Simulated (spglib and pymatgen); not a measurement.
CsKNa2Li12(SiO4)4: tetragonal, a = 11.1405 Å, b = 11.1405 Å, c = 6.4312 Å, α = 90.00°, β = 90.00°, γ = 90.00°.

Question: Compute d for (302) and (3 3 -2) and their interplanar angle.

Answer: d(302) = 2.431 Å, d(3 3 -2) = 2.034 Å, angle between normals 96.9°; both lie in the zone [-2 4 3].

Question: Give the spacings of the planes (1 3 -2) and (3 -1 1) and the angle between them.

Answer: d(1 3 -2) = 2.375 Å, d(3 -1 1) = 3.090 Å, angle between normals 110.8°; both lie in the zone [1 -7 -10].

Question: Compute d for (3 0 -1) and (2 -1 3) and their interplanar angle.

Answer: d(3 0 -1) = 3.216 Å, d(2 -1 3) = 1.969 Å, angle between normals 98.8°; both lie in the zone [-1 -11 -3].

Structure: Materials Project mp-17718, relaxed with DFT. Worked out with spglib and pymatgen to 0.01 Å.
